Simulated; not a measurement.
## Quick settings and what they miss: SrCuTeF (P1, 8 atoms in the cell)

Self-consistent single point.

```xyz
8
Lattice="4.2764 0.0000 0.0000 0.0000 4.2764 0.0000 0.0000 0.0000 9.2216" Properties=species:S:1:pos:R:3 pbc="T T T"
Sr    -0.0120     2.1184     7.8098
Sr     2.1538     0.0359     1.4415
Cu     2.2084     2.2172     4.6178
Cu    -0.0346    -0.1046     4.5856
Te     0.0650     2.1520     3.0020
Te     2.0288    -0.0830     6.1931
F      2.1720     2.1048     0.0439
F     -0.0287     0.1120    -0.0292
```

Method: PBEsol, default PAW files made with PBE (plane waves).

Base settings: basis.ecutwfc = 420 eV; kpoints.mp_grid.grid = 4 4 2; hamiltonian.xc = pbesol; hamiltonian.pseudopotentials = {kind: paw} (the program's default PAW files); scf.occupations.method = fixed.

Tight run (finer mesh or higher cutoff; not a proven limit): basis.ecutwfc: 420 eV → 590 eV; kpoints.mp_grid.grid: 4 4 2 → 6 6 3; scf.convergence.dr2_threshold: default (1e-07 eV) → 1e-09 eV. It gave top of the valence band (on the code's own zero) 9.88 eV; gap on the k-point mesh 1.45 eV; pressure -2.96 GPa; largest force (vector length) 0.671 eV/Å.

Quick runs, as changes from the base:
- A: the base itself
- B: basis.ecutwfc: 420 eV → 250 eV; kpoints.mp_grid.grid: 4 4 2 → 1 1 1; scf.occupations.method: fixed → fermi_dirac; scf.occupations.width: default → 0.136 eV; scf.convergence.dr2_threshold: default (1e-07 eV) → 0.0001 eV
- C: basis.ecutwfc: 420 eV → 210 eV; kpoints.mp_grid.grid: 4 4 2 → 2 2 2; hamiltonian.xc: pbesol → lda; scf.occupations.method: fixed → fermi_dirac; scf.occupations.width: default → 0.5 eV; scf.convergence.dr2_threshold: default (1e-07 eV) → 0.001 eV [LDA (PW92)]

Energies are extrapolated to zero smearing width, which holds to low order in the width alone.

Dashes: energy of C, another energy zero.

† marks runs with another functional, U, potentials or spin treatment: their distance from the tight run is not a convergence error alone.

The count of work is k-points × plane waves × bands × iterations; it is no time. 

Pressures in the table are the program's without its Pulay estimate, at a fixed set of plane waves; the tight run's value above holds the estimate.

The starting cell comes from a database of computed structures (which also holds hypothetical and non-ambient phases and stackings), without a prior relaxation at this level. Its atoms were displaced at random from the sites of space group no. 129. Spin-orbit coupling is off.

| run | energy less tight (meV/atom) | pressure less tight (GPa) | largest miss in a force vector (eV/Å) | count of work / tight |
|---|---|---|---|---|
| A | 9.6 | -0.12 | 0.050 | 0.17 |
| B | 2568.3 | -60.57 | 2.041 | 0.0035 |
| C† | – | -217.80 | 0.151 | 0.019 |

Among the runs at the tight run's level, the energy misses run from 9.6 to 2568.3 meV/atom.

Left out of this page: 3 runs of the series outside the window shown, repeating another row's setting, or not comparable.

Keys are those of the program.
